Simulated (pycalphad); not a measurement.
## Effect of Zn content in Mg-Zn-Cu

All values are pycalphad results on the COST 507 light-alloy database (1999) (1 atm), not direct measurements. The data set is of 1999 and partly superseded. Phase fractions are per mole of atoms. Diffusion is slow at the low end, where real alloys seldom reach equilibrium.

| alloy | liquidus (K) | first solid | solidus (K) | phases at 350 K |
|---|---|---|---|---|
| Mg-2.7Zn-1.24Cu (at.%) | 891 | hcp | 720 | hcp 0.94, LAVES_C15 0.06, LAVES_C36 under 0.01 |
| Mg-5.4Zn-1.24Cu (at.%) | 869 | hcp | 678 | hcp 0.90, LAVES_C36 0.08, MGZN 0.02 |
| Mg-10.8Zn-1.24Cu (at.%) | 820 | hcp | 642 | hcp 0.77, MGZN 0.23 |
| Mg-21.6Zn-1.24Cu (at.%) | 705 | hcp | 626 | hcp 0.56, MGZN 0.44 |

Database names, with the compositions (at.%) that they take in these runs: LAVES_C15: Zn 38-45 Mg 33 Cu 22-28; LAVES_C36: Zn 49-54 Mg 33 Cu 12-17; MGZN: Zn 46-49 Mg 48 Cu 3-6.
